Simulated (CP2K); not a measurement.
A series of runs on BaTe3 (P-42_1m, 8 atoms in the cell)

Space group P-42₁m (No. 113); a = b = 8.077 Å, c = 4.486 Å, α = β = γ = 90.00°

| atom | site | symmetry | x | y | z |
|---|---|---|---|---|---|
| Ba | 2a | -4.. | 0.0000 | 0.0000 | 0.0000 |
| Te | 4e | ..m | 0.3006 | 0.1994 | 0.4925 |
| Te | 2c | 2.mm | 0.5000 | 0.0000 | 0.1281 |

Base run A: PBEsol, GPW, DZVP-MOLOPT-SR-GTH basis, GTH-PBE potentials (GTH_POTENTIALS) in CP2K 2026.2, self-consistent single point.

Its settings: CUTOFF = 500 Ry; REL_CUTOFF = 50 Ry; KPOINTS/SCHEME = MONKHORST-PACK 3 3 5; XC_FUNCTIONAL = PBE:PBESOL; Ba/BASIS_SET = DZVP-MOLOPT-SR-GTH; Ba/POTENTIAL = GTH-PBE-q10; Te/BASIS_SET = DZVP-MOLOPT-SR-GTH; Te/POTENTIAL = GTH-PBE-q6; METHOD = GPW; EPS_DEFAULT = 1e-11; NGRIDS = 5; SCF_GUESS = ATOMIC; EPS_SCF = 1e-06; MAX_SCF = 100; ADDED_MOS = 10; MIXING/METHOD = BROYDEN_MIXING; MIXING/ALPHA = 0.3; MIXING/NBUFFER = 8; MIXING/BETA = 1.5 1/bohr.

The starting cell comes from a database of computed structures (which also holds hypothetical and non-ambient phases and stackings), without a prior relaxation at this level. Spin-orbit coupling is off. Values carry the incompleteness of an atom-centred basis. The potentials were made for another functional than the one used.

ΔF is the free energy per atom less that of run A. 

Run A gave: pressure (GPa) -0.47; largest force (eV/Å) 0.550; gap on the mesh (eV) 0.873; iterations 19.

Runs:
- B: MIXING/BETA = 0.1 1/bohr
- C: MIXING/BETA = 0.3 1/bohr
- D: MIXING/BETA = 0.5 1/bohr
- E: MIXING/BETA = 1 1/bohr
- F: MIXING/BETA = 3 1/bohr

Q: Which runs reach the base run's state, and which is quickest in iterations?

A: Runs B, C, D, E, F reached the same state as A (within 1 meV/atom). The fewest iterations to that state were 11 (B, C); the most were 21.

| run | ΔF (meV/atom) | pressure (GPa) | largest force (eV/Å) | gap on the mesh (eV) | iterations |
|---|---|---|---|---|---|
| A | 0.00 | -0.47 | 0.550 | 0.873 | 19 |
| B | 0.00 | -0.47 | 0.550 | 0.873 | 11 |
| C | 0.00 | -0.47 | 0.550 | 0.873 | 11 |
| D | 0.00 | -0.47 | 0.550 | 0.873 | 12 |
| E | 0.00 | -0.47 | 0.550 | 0.873 | 13 |
| F | 0.00 | -0.47 | 0.550 | 0.873 | 21 |
